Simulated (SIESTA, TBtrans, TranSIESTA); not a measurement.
# SZP against a PBE, DZP reference: atomic chains with a guest or a stretched bond

How far does the conductance move between the reference level (PBE, DZP, open boundaries) and SZP, and what does the change save or cost?

How it was computed: SIESTA 5.4.2 with TranSIESTA and TBtrans: numerical atomic orbitals, PseudoDojo norm-conserving files converted to PSML, energy shift 0.01 Ry unless named, half-infinite leads by self-energies, 300 K. The conductance is the thermal mean of T(E) in units of G0 = 2e²/h for one cell. Reference: PBE, DZP, open boundaries. Compared level: one orbital a valence shell with polarisation. Both levels of a row ran on one geometry, relaxed or as built as listed.

What came out:

```
row                                   junction  relaxed  channels of the lead, reference  G (G0), reference  G (G0), SZP  ratio  r.m.s. difference of T(E), ±0.6 eV  core-min, reference  core-min, SZP
  1          Pd chain with one Pt atom in line      yes                             4.00               3.28         3.13  0.956                                0.39                  2.6            2.3
  2          Ga chain with one Ti atom in line       no                             3.00               2.33         2.41   1.03                                0.11                  2.7            2.0
  3             C3 chain between two Re chains      yes                             6.00               1.99         1.93  0.973                               0.060                  2.4            1.9
  4            C chain with one N atom in line       no                             2.00               1.85         1.85  0.997                              0.0058                  2.4            1.3
  5           In chain with one C atom in line       no                             3.00               1.27         1.29   1.02                               0.025                  1.8            1.5
  6             C2 chain between two Cr chains      yes                             2.00               1.06         1.07   1.01                               0.037                  4.2            3.3
  7  Li chain with one bond drawn out by 0.8 Å       no                             1.00              0.910        0.907  0.996                              0.0034                  1.1            1.4
  8  Ag chain with one bond drawn out by 0.8 Å       no                             1.00              0.824        0.855   1.04                               0.027                  1.4            1.4
  9        Ag chain with CO on top of one atom       no                             1.00              0.100        0.182   1.81                               0.067                  1.5            1.3
 10           B chain with one Li atom in line      yes                             2.00             0.0205      0.00801  0.391                               0.014                  1.7            1.3
 11           CO in line between two Ag chains      yes                             1.00             0.0190       0.0274   1.44                               0.015                  2.1            2.4
```

What this shows: 8 of the 11 junctions come within 10 % of PBE with DZP, and 10 within a factor of 2. The geometric mean of the ratios, exp of the mean of their logarithms, is exp(0.004) = 1.00; ratios over 1.02: 4, under 0.98: 3; without the row that departs most the mean is 1.10. The largest departure in the logarithm is row 10 (B chain with one Li atom in line), a ratio of 0.391. For the 3 junctions whose T(E_F) is under a tenth of their lead's channels the median departure is a factor of 1.81, for the other 8 a factor of 1.02. The cost is 0.53 to 1.3 times that of the reference, 0.84 at the median.

What the numbers leave out: DZP is a reference here, not the truth: the basis is incomplete, most of all across vacuum, semilocal functionals misplace levels, and spin-orbit coupling is left out. Row 6 is spin-polarised from a ferromagnetic start (T and channels are means of the spins), the others not, though low-coordinated Pd, Pt, Re and Ti can carry moments. Lone O2, N, B, C or O guests can be open-shell. Times come from shared hosts. Of the 420 sessions of this class, the number left out whole is 136, for an early edition of the runs, faulty files, no convergence, a gapped lead or one at a band edge, G over 15 % from T(E_F), a Fermi level near vacuum, forces over 9 eV/Å or a relaxation far from its end, over 0.1 electron out of balance, couplings past the next layer or a poor join to the electrodes, a rerun that disagreed, or no guest. 63 sessions, partly the same, have records that are kept apart from joined tables.

Measured cost of this study's runs, whether or not they are used above, on shared hosts:

| program | run | level | formula | atoms | k-mesh | basis | transverse mesh | hardware | runs | wall time |
| --- | --- | --- | --- | --- | --- | --- | --- | --- | --- | --- |
| SIESTA | relaxation | PBE | Pd10Pt; LiB14 | 11 to 15 | 1×1×4 | DZP | – | 2 MPI ranks of Arm Neoverse V1 | 2 | 1.7 to 2 min each |
| SIESTA | SCF | PBE | Pd; Ag; B | 3 to 5 | 1×1×2 | DZP; SZP | 1×1 | 2 MPI ranks of Arm Neoverse V1 | 6 | 4.7 to 7.6 s each |
| TranSIESTA | SCF | PBE | Pd10Pt; Ag11CO; LiB14 | 11 to 15 | 1×1×2 | DZP; SZP | 1×1 | 2 MPI ranks of Arm Neoverse V1 | 6 | 31 to 67 s each |
| TBtrans | transmission | PBE | Pd10Pt; Ag11CO; LiB14 | 11 to 15 | 1×1×2 | DZP; SZP | 1×1 | 2 MPI ranks of Arm Neoverse V1 | 6 | 1.4 to 2.8 s each |
| SIESTA | SCF | PBE | Ga; In | 3 | 1×1×2 | DZP; SZP | 1×1 | 2 MPI ranks of Arm Neoverse V2 | 4 | 5.6 to 6.8 s each |
| TranSIESTA | SCF | PBE | TiGa10; In10C | 11 | 1×1×2 | DZP; SZP | 1×1 | 2 MPI ranks of Arm Neoverse V2 | 4 | 39 to 72 s each |
| TBtrans | transmission | PBE | TiGa10; In10C | 11 | 1×1×2 | DZP; SZP | 1×1 | 2 MPI ranks of Arm Neoverse V2 | 4 | 1.4 to 2.3 s each |
| SIESTA | relaxation | PBE | Re4C | 15 | 1×1×3 | DZP | – | 4 MPI ranks of Arm Neoverse V1 | 1 | 3.2 min |
| SIESTA | SCF | PBE | Re | 4 | 1×1×2 | DZP; SZP | 1×1 | 4 MPI ranks of Arm Neoverse V1 | 2 | 3.6 to 4.3 s each |
| TranSIESTA | SCF | PBE | Re4C | 15 | 1×1×2 | DZP; SZP | 1×1 | 4 MPI ranks of Arm Neoverse V1 | 2 | 24 to 29 s each |
| TBtrans | transmission | PBE | Re4C | 15 | 1×1×2 | DZP; SZP | 1×1 | 4 MPI ranks of Arm Neoverse V1 | 2 | 1.4 to 2.9 s each |
| SIESTA | SCF | PBE | C | 6 | 1×1×2 | DZP; SZP | 1×1 | 1 thread of Intel Xeon Platinum 8259CL at 2.50GHz (Skylake/Cascade Lake) | 2 | 11 to 18 s each |
| TranSIESTA | SCF | PBE | C16N | 17 | 1×1×2 | DZP; SZP | 1×1 | 1 thread of Intel Xeon Platinum 8259CL at 2.50GHz (Skylake/Cascade Lake) | 2 | 61 s to 1.9 min each |
| TBtrans | transmission | PBE | C16N | 17 | 1×1×2 | DZP; SZP | 1×1 | 1 thread of Intel Xeon Platinum 8259CL at 2.50GHz (Skylake/Cascade Lake) | 2 | 5.2 to 13 s each |
| SIESTA | relaxation | PBE, spin-polarised | Cr6C | 14 | 1×1×3 | DZP | – | 4 MPI ranks of Arm Neoverse V1 | 1 | 2.2 min |
| SIESTA | SCF | PBE, spin-polarised | Cr | 4 | 1×1×2 | DZP; SZP | 1×1 | 4 MPI ranks of Arm Neoverse V1 | 2 | 5.8 to 6.8 s each |
| TranSIESTA | SCF | PBE, spin-polarised | Cr6C | 14 | 1×1×2 | DZP; SZP | 1×1 | 4 MPI ranks of Arm Neoverse V1 | 2 | 42 to 51 s each |
| TBtrans | transmission | PBE, spin-polarised | Cr6C | 14 | 1×1×2 | DZP; SZP | 1×1 | 4 MPI ranks of Arm Neoverse V1 | 2 | 2.4 to 5.8 s each |
| SIESTA | SCF | PBE | Li | 3 | 1×1×2 | DZP; SZP | 1×1 | 1 thread of Intel Xeon 6975P-C (Granite Rapids) | 2 | 9.8 s each |
| TranSIESTA | SCF | PBE | Li | 10 | 1×1×2 | DZP; SZP | 1×1 | 1 thread of Intel Xeon 6975P-C (Granite Rapids) | 2 | 55 to 74 s each |
| TBtrans | transmission | PBE | Li | 10 | 1×1×2 | DZP; SZP | 1×1 | 1 thread of Intel Xeon 6975P-C (Granite Rapids) | 2 | 0.8 to 0.86 s each |
| SIESTA | SCF | PBE | Ag | 3 | 1×1×2 | DZP; SZP | 1×1 | 1 thread of Intel Xeon at 2.70GHz | 2 | 12 to 17 s each |
| TranSIESTA | SCF | PBE | Ag | 10 | 1×1×2 | DZP; SZP | 1×1 | 1 thread of Intel Xeon at 2.70GHz | 2 | 65 to 68 s each |
| TBtrans | transmission | PBE | Ag | 10 | 1×1×2 | DZP; SZP | 1×1 | 1 thread of Intel Xeon at 2.70GHz | 2 | 2.6 to 5.7 s each |
| SIESTA | relaxation | PBE | Ag10CO | 12 | 1×1×4 | DZP | – | 2 MPI ranks of Intel Xeon Platinum 8259CL at 2.50GHz (Skylake/Cascade Lake) | 1 | 10 min |
| SIESTA | SCF | PBE | Ag | 3 | 1×1×2 | DZP; SZP | 1×1 | 2 MPI ranks of Intel Xeon Platinum 8259CL at 2.50GHz (Skylake/Cascade Lake) | 2 | 9.4 to 9.8 s each |
| TranSIESTA | SCF | PBE | Ag10CO | 12 | 1×1×2 | DZP; SZP | 1×1 | 2 MPI ranks of Intel Xeon Platinum 8259CL at 2.50GHz (Skylake/Cascade Lake) | 2 | 52 to 61 s each |
| TBtrans | transmission | PBE | Ag10CO | 12 | 1×1×2 | DZP; SZP | 1×1 | 2 MPI ranks of Intel Xeon Platinum 8259CL at 2.50GHz (Skylake/Cascade Lake) | 2 | 1.6 to 2.7 s each |

Each time is that of one step. Some steps read the files of earlier runs, which need not all be listed here.

[Logs are printed without paths, hosts, clocks, repeated set-up lines and the standing remarks that a program may print on its own settings, such as how far it seeks lower states.]
